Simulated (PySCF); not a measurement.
Gas-phase reaction: 3 CH2F + 2 C2HF + C3H7 (i-propyl) ⇌ 5 CH2CHF

Computed with PySCF and rigid-rotor harmonic-oscillator thermochemistry at 1 bar. † marks an energy on the PBE0/def2-TZVP geometry and frequencies; other levels use their own. 6-31G* has spherical d functions here. Open shells (unrestricted): CH2F (multiplicity 2), C3H7 (i-propyl) (multiplicity 2); the rest are closed-shell singlets. B3LYP is the form with VWN-RPA correlation. CH2F: computed as isolated molecules; such fragments, hydroxides, amides, oligomers or adducts are transient or little studied in the gas.

M06-2X/def2-TZVP† gives ΔH°(298 K) = -900 kJ.

What do B3LYP/def2-TZVP†, B3LYP/6-31G*, ωB97M-V/def2-TZVP† give?

B3LYP/def2-TZVP†: -887 kJ; B3LYP/6-31G*: -898 kJ; ωB97M-V/def2-TZVP†: -921 kJ. For scale, ΔH°(298 K) is -900 kJ at this level, -921 kJ at ωB97M-V/def2-TZVP†, and runs from -1002 to -703 kJ over the 19 levels computed.
